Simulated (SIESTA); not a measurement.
A self-consistent single point of InAs (R3m, 2 atoms in the cell) with SIESTA.

Method of the run: SIESTA 5.4.2 with LDA PW92, numerical atomic orbitals TZP, PseudoDojo LDA standard norm-conserving potentials (rewritten from UPF to PSML).

```
InAs
1.0
    0.00000     3.02091     3.02091
    3.02091     0.00000     3.02091
    3.02091     3.02091     0.00000
In As
1 1
Direct
  0.00478   0.00478   0.00478
  0.25000   0.25000   0.25000
```

Reference input (self-consistent single point, DFT, LDA PW92, numerical atomic orbitals TZP, PseudoDojo LDA standard norm-conserving potentials (rewritten from UPF to PSML)): XC.functional = LDA; XC.authors = PW92; potentials = PseudoDojo LDA standard; PAO.BasisSize = TZP; PAO.EnergyShift = 0.01 Ry; MeshCutoff = 300 Ry; kgrid.MonkhorstPack = 6 6 6; OccupationFunction = FD; ElectronicTemperature = 580.23 K; MaxSCFIterations = 150; SCF.Mixer.Method = Pulay; SCF.Mixer.Weight = 0.2. This run's input differs from it in these lines:

```diff
@@ -28,8 +28,8 @@
 %block kgrid.MonkhorstPack
-    6   0   0  0.0
-    0   6   0  0.0
-    0   0   6  0.0
+   10   0   0  0.0
+    0  10   0  0.0
+    0   0  10  0.0
 %endblock kgrid.MonkhorstPack
 OccupationFunction           FD
-ElectronicTemperature        580.23 K
+ElectronicTemperature        1160.45 K
```

Output, abridged:

```
        iscf     Eharris(eV)        E_KS(eV)     FreeEng(eV)     dDmax    Ef(eV) dHmax(eV)
   scf:    1    -4684.635114    -4684.502378    -4684.503228  1.582391 -3.978875  4.460576
   scf:    2    -4684.989235    -4684.761029    -4684.761949  0.080510 -3.965838  2.884460
   scf:    3    -4685.013753    -4684.915228    -4684.916179  0.086707 -3.959307  0.729789
   scf:    4    -4684.929293    -4684.923866    -4684.924818  0.038583 -4.045229  0.089277
   scf:    5    -4684.922892    -4684.923558    -4684.924509  0.008212 -4.024670  0.155760
   scf:    6    -4684.924303    -4684.924015    -4684.924970  0.007829 -4.027218  0.004222
   scf:    7    -4684.924015    -4684.924015    -4684.924970  0.000037 -4.027334  0.003986
   scf:    8    -4684.924016    -4684.924016    -4684.924970  0.000131 -4.027016  0.000396
   scf:    9    -4684.924016    -4684.924016    -4684.924970  0.000025 -4.027015  0.000077
SCF Convergence by DM+H criterion
max |DM_out - DM_in|         :     0.0000245355
max |H_out - H_in|      (eV) :     0.0000774449
SCF cycle converged after 9 iterations

Using DM_out to compute the final energy and forces

siesta: E_KS(eV) =            -4684.9240

siesta: E_KS - E_eggbox =     -4684.9240

siesta: Atomic forces (eV/Ang):
     1   -0.234749   -0.234749   -0.234749
     2    0.234673    0.234673    0.234674
   Tot   -0.000075   -0.000075   -0.000075
   Max    0.234749
   Res    0.234711    sqrt( Sum f_i^2 / 3N )
   Max    0.234749    constrained

Stress tensor Voigt[x,y,z,yz,xz,xy] (kbar):        3.24        3.24        3.24       -7.21       -7.21       -7.21
(Free)E + p*V (eV/cell)    -4685.0366
Target enthalpy (eV/cell)    -4684.9250

siesta: Program's energy decomposition (eV):
siesta: FreeEng =     -4684.924970

   [... lines left out ...]
siesta:     0.002025   -0.004498   -0.004498
siesta:    -0.004498    0.002025   -0.004498
siesta:    -0.004498   -0.004498    0.002025

siesta: Cell volume =         55.137028 Ang**3

siesta: Pressure (static):
siesta:                Solid            Molecule  Units
siesta:          -0.00002205         -0.00009075  Ry/Bohr**3
siesta:          -0.00202497         -0.00833189  eV/Ang**3
siesta:          -3.24435301        -13.34916064  kBar
```

The run converged in 9 iterations. Against the reference run the free energy falls by 9.8 meV/atom, the pressure hardly changes (-0.25 to -0.32 GPa) and the largest force hardly changes (0.399 to 0.407 eV/Å).

The starting cell has typed, rounded lattice constants, without a prior relaxation at this level. Its lattice was rescaled by up to half a per cent. One atom was moved a little off its site on purpose. Values carry the incompleteness of an atom-centred basis. The run gives no clean gap (levels at the Fermi energy touch, overlap or are partly filled at this smearing), which alone does not show that the compound is a metal.

Cost on one core of a shared machine: roughly 40 s.
